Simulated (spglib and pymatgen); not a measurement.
Space group P4/mbm (No. 127); a = b = 7.741 Å, c = 6.542 Å, α = β = γ = 90.00°

```json
[
 {"atom": "Cs", "site": "2a", "symmetry": "4/m..", "x": "0.0000", "y": "0.0000", "z": "0.0000"},
 {"atom": "Rb", "site": "4h", "symmetry": "m.2m", "x": "0.1781", "y": "0.3219", "z": "0.5000"},
 {"atom": "Pd", "site": "2d", "symmetry": "m.mm", "x": "0.0000", "y": "0.5000", "z": "0.0000"},
 {"atom": "F", "site": "8k", "symmetry": "..m", "x": "0.3714", "y": "0.1286", "z": "0.2159"},
 {"atom": "F", "site": "2b", "symmetry": "4/m..", "x": "0.5000", "y": "0.5000", "z": "0.5000"}
]
```

Problem. How many optical modes are there at Γ, of which symmetry, and which show in IR and Raman spectra?

Solution. Point group 4/mmm, 18 atoms in the primitive cell, 54 modes. Γ = 3A1g + 2A2g + 2B1g + 3B2g + 4Eg + 3A1u + 6A2u + 4B1u + B2u + 11Eu. Acoustic: A2u + Eu. IR active: 5A2u + 10Eu. Raman active: 3A1g + 2B1g + 3B2g + 4Eg. Silent: 2A2g + 3A1u + 4B1u + B2u. (Labels as in phonopy's character tables, standard setting.)

Structure: Materials Project mp-8202, relaxed with DFT. (spglib and pymatgen; tolerance 0.01 Å.)
